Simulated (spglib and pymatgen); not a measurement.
Simulated powder pattern, Fe Kα, λ = 1.93735 Å (kinematic, ideal powder, no thermal factors, no anomalous dispersion; the 14 strongest lines at most, above 1 %, up to 2θ = 90°):

```
2θ (°)  I/Imax (%)
------  ----------
27.55           44
28.06           67
28.70           66
30.94           37
30.99           34
31.41           42
34.08           15
37.74           17
39.73           26
40.42          100
49.43           37
50.06           35
65.40           15
72.57           25
```

### Question
Pick the candidate that matches the pattern.
A) BaCu(SeO3)2, P2₁/c (No. 14), a = 5.2840 Å, b = 13.2586 Å, c = 8.9080 Å, α = γ = 90.00°, β = 90.14°
B) BaMo2Se2O11, Cmc2₁ (No. 36), a = 16.1036 Å, b = 8.1377 Å, c = 7.9901 Å, α = β = γ = 90.00°
C) Gd2Mo(SeO4)3, P-1 (No. 2), a = 6.6617 Å, b = 7.2191 Å, c = 10.9986 Å, α = 85.19°, β = 73.05°, γ = 86.42°
D) BaMo2(PO4)3, R-3c, hexagonal axes (No. 167), a = b = 8.7617 Å, c = 24.2350 Å, α = β = 90.00°, γ = 120.00°

### Answer
B, BaMo2Se2O11, Cmc2₁ (No. 36), a = 16.1036 Å, b = 8.1377 Å, c = 7.9901 Å, α = β = γ = 90.00°

Other candidates: BaCu(SeO3)2, DFT-relaxed, Materials Project mp-555570; Gd2Mo(SeO4)3, DFT-relaxed, Materials Project mp-582378; BaMo2(PO4)3, DFT-relaxed, Materials Project mp-541255.

Coordinates from mp-554548 of the Materials Project (computed, not measured). By spglib and pymatgen, symprec 0.01 Å.
